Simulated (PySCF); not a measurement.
PySCF job for C3H11ClSi2, SMILES C[Si@](CC)([SiH3])Cl, r2SCAN-D4/def2-SVP. The structure is a stationary point at r2SCAN-D4/def2-SVP. The structure was generated by enumeration; whether it is a known compound was not checked. Other conformers were not sampled.

```python
import numpy as np
from pyscf import gto, scf, dft, df
from pyscf.hessian import thermo

mol = gto.M(
    atom='''
    C    -2.07434933   -1.14069090    1.52389697
    C    -0.56355962   -0.89259941    1.48117815
    Si   -0.00221463    0.24517212    0.08871581
    C    -0.85668193    1.91220770    0.16360326
    Si    2.33409982    0.44756207    0.01043918
    Cl   -0.55835464   -0.66541518   -1.72526855
    H    -2.63536308   -0.20805141    1.69719422
    H    -2.34535126   -1.84070519    2.33039405
    H    -2.43132477   -1.57014202    0.57438588
    H    -0.21087238   -0.44825240    2.43172460
    H    -0.01753227   -1.84735679    1.37524945
    H    -0.54113465    2.55777906   -0.67058994
    H    -0.61815288    2.42851420    1.10853228
    H    -1.95039619    1.79094305    0.10251866
    H     2.96485438   -0.90133702   -0.12501700
    H     2.74234535    1.29030525   -1.15536993
    H     2.85610930    1.08857819    1.26030324
    ''',
    basis='def2-SVP',
    charge=0,
    spin=0,
    max_memory=1600,
    verbose=3,
)
mf = dft.RKS(mol, xc='r2scan').density_fit(auxbasis='def2-universal-jkfit')
mf.disp = 'd4'
mf.grids.level = 4
mf.conv_tol = 1e-11
mf.max_cycle = 100
mf.kernel()

# [left out here: the lines that compute and print the analytic Hessian (its translational invariance restored by hand, since the grid's response is missing), thermochemistry and intensities]
```

Program output:

```
[...]
Char temp [K]                    2044.4810           2056.0401           2120.9760
Normal mode                   x     y     z       x     y     z       x     y     z
       0   C                 0.02  0.01 -0.01    0.00 -0.00  0.01    0.00 -0.01  0.05
       1   C                -0.03  0.01 -0.02    0.02 -0.00  0.01   -0.00 -0.01  0.02
       2  Si                -0.00 -0.00  0.00    0.00  0.00  0.00   -0.00  0.00 -0.00
       3   C                -0.03 -0.02  0.04    0.03  0.01  0.04   -0.00 -0.00 -0.00
       4  Si                 0.00  0.00 -0.00   -0.00 -0.00 -0.00    0.00 -0.00  0.00
       5  Cl                 0.00 -0.00 -0.00   -0.00  0.00  0.00    0.00 -0.00 -0.00
       6   H                -0.05 -0.03 -0.00    0.00  0.01 -0.05   -0.04  0.10 -0.67
       7   H                -0.04 -0.01 -0.04    0.00 -0.04 -0.02    0.38 -0.28 -0.08
       8   H                -0.08 -0.03  0.04   -0.05  0.01  0.02   -0.36  0.35  0.01
       9   H                 0.23 -0.26  0.02   -0.11  0.16 -0.02    0.05  0.04 -0.02
      10   H                 0.18  0.09  0.29   -0.12 -0.06 -0.15    0.00  0.00 -0.03
      11   H                -0.13  0.23  0.18   -0.55 -0.15 -0.31    0.05  0.02  0.03
      12   H                 0.50  0.17 -0.20    0.10 -0.29  0.18    0.01  0.03 -0.02
      13   H                 0.02 -0.15 -0.48    0.02  0.27 -0.49   -0.00 -0.04  0.04
      14   H                -0.00 -0.00 -0.00    0.00  0.00 -0.00    0.00  0.00  0.00
      15   H                 0.00 -0.00  0.00    0.00 -0.00  0.00   -0.00  0.00 -0.00
      16   H                -0.00  0.00  0.00   -0.00  0.00 -0.00   -0.00  0.00  0.00
Mode                                33                  34                  35
Irrep
Freq [cm^-1]                     1476.9121           2198.3217           2214.9730
Reduced mass [au]                   1.0360              1.0302              1.0393
Force const [Dyne/A]                1.3314              2.9334              3.0041
Char temp [K]                    2124.9477           3162.8955           3186.8530
Normal mode                   x     y     z       x     y     z       x     y     z
       0   C                -0.01  0.04  0.01    0.00 -0.00  0.00   -0.00  0.00 -0.00
       1   C                 0.00  0.02  0.00   -0.00  0.00  0.00    0.00  0.00  0.00
       2  Si                 0.00  0.00  0.00    0.00 -0.00 -0.00   -0.00 -0.00 -0.00
       3   C                 0.00  0.00 -0.00   -0.00  0.00  0.00    0.00  0.00  0.00
       4  Si                 0.00 -0.00 -0.00   -0.02 -0.01 -0.02    0.01 -0.01 -0.03
       5  Cl                -0.00 -0.00 -0.00   -0.00 -0.00 -0.00    0.00  0.00  0.00
       6   H                 0.35  0.24 -0.02    0.00 -0.00 -0.00   -0.00  0.00  0.00
       7   H                -0.09 -0.44 -0.43   -0.00  0.00 -0.00    0.00 -0.00  0.00
       8   H                -0.10 -0.54  0.29    0.00  0.00 -0.00    0.00 -0.00 -0.00
       9   H                 0.04  0.00 -0.00   -0.00 -0.00 -0.00   -0.00 -0.00  0.00
      10   H                -0.07 -0.02  0.01    0.00  0.00 -0.00    0.00 -0.00 -0.00
      11   H                 0.02 -0.01  0.00    0.00 -0.00 -0.00    0.00 -0.00 -0.00
      12   H                -0.02 -0.00  0.00   -0.00  0.00 -0.00   -0.00  0.00 -0.00
      13   H                -0.00 -0.01  0.04   -0.00  0.00  0.00    0.00 -0.00  0.00
      14   H                 0.00  0.00  0.00    0.08 -0.20 -0.03   -0.26  0.57  0.05
      15   H                 0.00 -0.00 -0.00    0.05  0.12 -0.18   -0.18 -0.40  0.54
      16   H                -0.00 -0.00  0.00    0.32  0.40  0.78    0.11  0.13  0.24
Mode                                36                  37                  38
Irrep
Freq [cm^-1]                     2221.7735           3019.5297           3030.0253
Reduced mass [au]                   1.0512              1.0621              1.0363
Force const [Dyne/A]                3.0573              5.7055              5.6055
Char temp [K]                    3196.6374           4344.4309           4359.5318
Normal mode                   x     y     z       x     y     z       x     y     z
       0   C                -0.00 -0.00 -0.00   -0.00  0.00 -0.00   -0.05 -0.01  0.00
       1   C                 0.00 -0.00  0.00    0.04 -0.01  0.05    0.00 -0.00  0.00
       2  Si                -0.00  0.00 -0.00    0.00  0.00 -0.00   -0.00  0.00 -0.00
       3   C                -0.00 -0.00  0.00    0.00 -0.00 -0.00    0.01 -0.01 -0.00
       4  Si                -0.00  0.04 -0.02    0.00 -0.00  0.00    0.00 -0.00  0.00
       5  Cl                 0.00 -0.00  0.00   -0.00 -0.00 -0.00    0.00 -0.00  0.00
       6   H                 0.00  0.00 -0.00   -0.00  0.01 -0.00    0.28 -0.49 -0.09
       7   H                 0.00 -0.00  0.00   -0.01 -0.04  0.05    0.12  0.36 -0.41
       8   H                -0.00  0.00 -0.00    0.01  0.01  0.01    0.16  0.20  0.45
       9   H                -0.00  0.00  0.00   -0.24 -0.33 -0.69   -0.01 -0.01 -0.01
      10   H                -0.00 -0.00  0.00   -0.26  0.47  0.07   -0.01  0.02  0.00
      11   H                 0.00 -0.00 -0.00    0.00  0.01 -0.01    0.04  0.06 -0.09
      12   H                 0.00 -0.00 -0.00    0.01  0.01  0.02    0.03  0.06  0.12
      13   H                -0.00  0.00  0.00   -0.01 -0.00 -0.00   -0.13 -0.02 -0.01
      14   H                 0.31 -0.65 -0.07   -0.00  0.00 -0.00   -0.00  0.00  0.00
      15   H                -0.18 -0.36  0.51   -0.00 -0.00 -0.00   -0.00 -0.00  0.00
      16   H                -0.01  0.01 -0.01   -0.00 -0.00 -0.00   -0.00 -0.00 -0.00
Mode                                39                  40                  41
Irrep
Freq [cm^-1]                     3031.8593           3078.3723           3120.6219
Reduced mass [au]                   1.0359              1.1004              1.1037
Force const [Dyne/A]                5.6103              6.1440              6.3327
Char temp [K]                    4362.1705           4429.0924           4489.8802
Normal mode                   x     y     z       x     y     z       x     y     z
       0   C                -0.01 -0.00  0.00   -0.00  0.01  0.01    0.01 -0.07  0.05
       1   C                 0.00 -0.00  0.00    0.02 -0.07 -0.04    0.00 -0.01 -0.00
       2  Si                 0.00 -0.00 -0.00    0.00 -0.00 -0.00    0.00 -0.00 -0.00
       3   C                -0.02  0.04  0.01    0.00  0.00  0.00   -0.00 -0.00 -0.00
       4  Si                 0.00  0.00  0.00   -0.00 -0.00 -0.00    0.00 -0.00  0.00
       5  Cl                 0.00  0.00  0.00    0.00  0.00  0.00   -0.00  0.00  0.00
       6   H                 0.06 -0.11 -0.02    0.06 -0.11 -0.02   -0.30  0.50  0.10
       7   H                 0.03  0.08 -0.10   -0.01 -0.03  0.04    0.17  0.45 -0.53
       8   H                 0.04  0.05  0.11   -0.03 -0.04 -0.09   -0.04 -0.07 -0.11
       9   H                -0.01 -0.01 -0.02    0.16  0.20  0.45    0.01  0.01  0.02
      10   H                -0.01  0.03  0.00   -0.38  0.67  0.07   -0.06  0.10  0.01
      11   H                -0.15 -0.28  0.38    0.00  0.00 -0.00    0.00  0.01 -0.01
      12   H                -0.14 -0.27 -0.52   -0.00 -0.00 -0.00    0.01  0.02  0.03
      13   H                 0.54  0.07  0.03   -0.01 -0.00 -0.00    0.04  0.00  0.00
      14   H                -0.00 -0.00  0.00   -0.00  0.00  0.00   -0.00  0.00  0.00
      15   H                -0.00 -0.00  0.00   -0.00  0.00  0.00    0.00  0.00 -0.00
      16   H                -0.00 -0.00 -0.00    0.00  0.00  0.00   -0.00  0.00 -0.00
Mode                                42                  43                  44
Irrep
Freq [cm^-1]                     3129.8582           3136.8386           3148.0266
Reduced mass [au]                   1.1037              1.1021              1.1024
Force const [Dyne/A]                6.3702              6.3894              6.4367
Char temp [K]                    4503.1691           4513.2124           4529.3094
Normal mode                   x     y     z       x     y     z       x     y     z
       0   C                 0.00 -0.04 -0.08    0.00 -0.01 -0.00    0.00 -0.00 -0.00
       1   C                 0.00 -0.01 -0.01    0.00 -0.00 -0.00   -0.00 -0.00 -0.00
       2  Si                -0.00 -0.00 -0.00    0.00  0.00  0.00    0.00  0.00 -0.00
       3   C                -0.01 -0.00 -0.00    0.06  0.02  0.06    0.05  0.03 -0.06
       4  Si                -0.00 -0.00 -0.00   -0.00  0.00  0.00   -0.00  0.00 -0.00
       5  Cl                 0.00  0.00  0.00   -0.00 -0.00 -0.00   -0.00  0.00  0.00
       6   H                -0.23  0.39  0.06   -0.04  0.07  0.01   -0.02  0.03  0.00
       7   H                -0.06 -0.18  0.18    0.00  0.00 -0.01    0.00  0.00 -0.00
       8   H                 0.25  0.30  0.67    0.02  0.02  0.05    0.01  0.01  0.02
       9   H                 0.04  0.04  0.09    0.00  0.00  0.00    0.00  0.00  0.00
      10   H                -0.05  0.08  0.01   -0.00  0.01  0.00   -0.00  0.00  0.00
      11   H                 0.00  0.01 -0.01    0.06  0.10 -0.11   -0.22 -0.47  0.60
      12   H                 0.01  0.03  0.05   -0.14 -0.33 -0.59    0.06  0.12  0.19
      13   H                 0.07  0.01  0.00   -0.62 -0.07 -0.02   -0.45 -0.05 -0.04
      14   H                -0.00  0.00  0.00   -0.00  0.00 -0.00   -0.00  0.00  0.00
      15   H                 0.00  0.00  0.00    0.00  0.00 -0.00   -0.00 -0.00  0.00
      16   H                 0.00  0.00  0.00   -0.00 -0.00 -0.00    0.00  0.00  0.00
temperature 298.1500 [K]
pressure 101325.00 [Pa]
Rotational constants [GHz] 1.84735 1.25901 1.05146
Symmetry number 1
Zero-point energy (ZPE) 0.12888 [Eh]   338368.321 [J/mol]
                           tot       elec      trans        rot        vib
Entropy [J/mol/K]       427.548      0.000    170.264    122.445    134.839
Cv [J/mol/K]            156.934      0.000     12.472     12.472    131.991
Cp [J/mol/K]            165.249      0.000     20.786     12.472    131.991
Internal energy [J/mol]                      3718.434   3718.434 359707.553
Internal energy [Eh]   -1159.48628  -1159.62611
Enthalpy [J/mol]                             6197.391   3718.434 359707.553
Enthalpy [Eh]          -1159.48533
Gibbs free energy [J/mol]                  -44566.758 -32788.408 319505.159
Gibbs free energy [Eh] -1159.53388
mode   freq/cm-1   IR/(km/mol)
   1       69.00         0.293
   2       95.51         0.668
   3      108.99         0.017
   4      109.99         1.905
   5      155.87         3.474
   6      161.20         0.529
   7      180.18         0.664
   8      192.05         3.734
   9      258.19         0.996
  10      289.78         4.121
  11      428.68        15.697
  12      491.33        22.181
  13      500.93         9.491
  14      519.69        52.134
  15      649.95        21.829
  16      659.91         6.109
  17      743.57        49.040
  18      779.84       124.739
  19      797.70        65.717
  20      863.49       150.824
  21      931.50        34.081
  22      933.35        40.050
  23      959.92         9.050
  24      976.63         7.779
  25     1040.05        28.682
  26     1241.88         1.496
  27     1248.55         9.553
  28     1252.87        17.968
  29     1382.78         1.525
  30     1416.11         4.731
  31     1420.98         1.286
  32     1429.02         9.052
  33     1474.15         4.150
  34     1476.91         8.256
  35     2198.32        79.723
  36     2214.97        74.098
  37     2221.77        84.825
  38     3019.53        10.658
  39     3030.03        32.348
  40     3031.86         5.227
  41     3078.37         3.299
  42     3120.62        20.118
  43     3129.86        14.376
  44     3136.84         1.803
  45     3148.03         1.273
max |gradient| / (hartree/bohr): 0.0002824208842728048
APT charges: [ 0.0518 -0.3106  1.2774 -0.4152  0.6116 -0.5799 -0.0082 -0.0391  0.0133
 -0.0106 -0.0038  0.0391  0.0287  0.0232 -0.2214 -0.2263 -0.2347]
```

Self-consistency was reached.
